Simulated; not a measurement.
The lowest singlet and triplet of C8H8 (SMILES C=c1ccc(=C)cc1); geometries from B3LYP-D3(BJ)/def2-TZVP, each state relaxed from the structure named, with no frequency check.
Singlet (charge 0, multiplicity 1):
```xyz
16

C     -2.74929    -0.10697     0.45188
C     -1.42028    -0.05526     0.23344
C     -0.50421    -1.01321     0.83422
C      0.81951    -0.96171     0.61665
C      1.42028     0.05526    -0.23344
C      2.74929     0.10697    -0.45188
C      0.50421     1.01321    -0.83422
C     -0.81951     0.96171    -0.61665
H     -3.18637    -0.86712     1.08567
H     -3.42220     0.60999     0.00052
H     -0.92555    -1.78120     1.47181
H      1.47937    -1.68762     1.07654
H      3.18637     0.86712    -1.08567
H      3.42220    -0.60999    -0.00052
H      0.92555     1.78120    -1.47181
H     -1.47937     1.68762    -1.07654
```

```
level                                    gap E(singlet) − E(triplet), vertical, at the singlet's geometry (eV)  cost
---------------------------------------  ---------------------------------------------------------------------  ----
R-HF/cc-pVDZ                                                                                            -1.311     -
R-SVWN5/def2-TZVPP                                                                                      -2.065  ×0.6
U-SVWN5/def2-TZVPP                                                                                      -2.065  ×0.6
R-r2SCAN/def2-TZVPP                                                                                     -1.677  ×0.7
R-B3LYP/def2-TZVPP                                                                                      -1.900  ×0.7
U-B3LYP/def2-TZVPP                                                                                      -1.900    ×1
R-PBE0/def2-TZVPP                                                                                       -1.821  ×0.7
U-PBE0/def2-TZVPP                                                                                       -1.821    ×2
R-BHLYP/def2-TZVPP                                                                                      -1.819  ×0.9
U-BHLYP/def2-TZVPP                                                                                      -1.819    ×3
R-wB97X-V/def2-TZVPP                                                                                    -2.001    ×2
R-wB97M-V/def2-TZVPP                                                                                    -2.040    ×2
U-wB97M-V/def2-TZVPP                                                                                    -2.040    ×3
U-B2PLYP/def2-TZVPP (spin-contaminated)                                                                 -1.852    ×3
R-MP2/cc-pVDZ                                                                                           -3.013     -
R-CCSD/cc-pVDZ                                                                                          -2.198     -
R-CCSD(T)/cc-pVDZ                                                                                       -2.230    ×2
SA-CASSCF(8,8)/cc-pVDZ                                                                                  -2.270     -
SC-NEVPT2 on SA-CASSCF(8,8)/cc-pVDZ                                                                     -2.143     -
FIC-MRCISD+Q on SA-CASSCF(8,8)/cc-pVDZ                                                                  -2.189     -
```

The rows run from -3.013 (R-MP2/cc-pVDZ) to -1.311 eV (R-HF/cc-pVDZ). In cc-pVDZ the value moves R-HF -1.311, R-MP2 -3.013, R-CCSD -2.198, R-CCSD(T) -2.230, a shift of -0.919 from R-HF to R-CCSD(T). The 5 U-functionals in def2-TZVPP without D3 or D4 span 0.246, from U-SVWN5 to U-BHLYP.

A positive gap puts the triplet lower; no zero-point energy. R- takes a restricted singlet. U- takes an unrestricted singlet (broken symmetry where lower, unprojected). The triplet is unrestricted in single-reference levels. Active spaces average the two states.

Correlated levels freeze the cores.

Doubts at one or more of the structures used: a restricted determinant that unrestricted orbitals would lower (R-HF/cc-pVDZ, R-MP2/cc-pVDZ, R-CCSD/cc-pVDZ, R-CCSD(T)/cc-pVDZ); a spin-contaminated determinant (R-HF/cc-pVDZ, R-MP2/cc-pVDZ, R-CCSD/cc-pVDZ, R-CCSD(T)/cc-pVDZ).

Programs: an electronic-structure code (Gaussian orbitals).

Costs are rough ratios of core time to R-PBE/def2-TZVPP (about 80 s over the structures, on one shared machine); a dash marks a level with no comparable run of its own.

The program is an electronic-structure code.
